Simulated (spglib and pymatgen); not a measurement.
Simulated powder pattern, Cu Kα1, λ = 1.54056 Å (kinematic, ideal powder, no thermal factors, no anomalous dispersion; the 14 strongest lines at most, above 1 %, up to 2θ = 90°):

```csv
2θ (°),I/Imax (%)
14.38,100
19.94,48
21.86,32
22.46,38
25.23,43
28.04,70
30.06,25
30.36,62
30.52,51
32.21,61
35.42,27
40.83,38
42.59,31
49.71,37
```

### Question
To which candidate does the pattern belong?
(A) EuHSO5, P2₁/c (No. 14), a = 4.4945 Å, b = 12.3108 Å, c = 6.9258 Å, α = γ = 90.00°, β = 111.69°
(B) BeH8SO8, I-4c2 (No. 120), a = b = 8.1992 Å, c = 10.2371 Å, α = β = γ = 90.00°
(C) GdHSO5, P2₁/c (No. 14), a = 4.4457 Å, b = 12.3452 Å, c = 7.0497 Å, α = γ = 90.00°, β = 110.62°
(D) NdHSO5, P2₁/c (No. 14), a = 4.4801 Å, b = 12.4458 Å, c = 7.0322 Å, α = γ = 90.00°, β = 111.36°

### Answer
A, EuHSO5, P2₁/c (No. 14), a = 4.4945 Å, b = 12.3108 Å, c = 6.9258 Å, α = γ = 90.00°, β = 111.69°

Other candidates: BeH8SO8, DFT-relaxed, Materials Project mp-1183513; GdHSO5, DFT-relaxed, Materials Project mp-1197842; NdHSO5, DFT-relaxed, Materials Project mp-23831.

Coordinates from mp-560128 of the Materials Project (computed, not measured). Analysis: spglib and pymatgen, 0.01 Å.
